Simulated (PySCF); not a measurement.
Gas-phase reaction: 2 F + Si2H5 = SiHF2 + SiH4

Computed with PySCF and rigid-rotor harmonic-oscillator thermochemistry at 1 bar. † marks an energy on the PBE0/def2-TZVP geometry and frequencies; other levels use their own. CCSD(T) freezes the core. Open shells (unrestricted): F (multiplicity 2), Si2H5 (multiplicity 2), SiHF2 (multiplicity 2); the rest are closed-shell singlets. Spin-orbit splitting is ignored; it lowers the true energy and changes the entropy of F. Si2H5, SiHF2: computed as isolated molecules; such fragments, hydroxides, amides, oligomers or adducts are transient or little studied in the gas. CCSD(T) isn't extrapolated to the basis-set limit.

PBE/def2-SVP gives ΔH°(298 K) = -918 kJ.

**Question.** What do PBE0/def2-SVP†, CCSD(T)/def2-SVP†, PBE0/def2-QZVP† give?

**Answer.** PBE0/def2-SVP†: -860 kJ; CCSD(T)/def2-SVP†: -838 kJ; PBE0/def2-QZVP†: -907 kJ. For scale, ΔH°(298 K) is -918 kJ at this level, -934 kJ at ωB97M-V/def2-TZVP†, and runs from -1074 to -661 kJ over the 20 levels computed († marks an energy on the PBE0/def2-TZVP geometry).
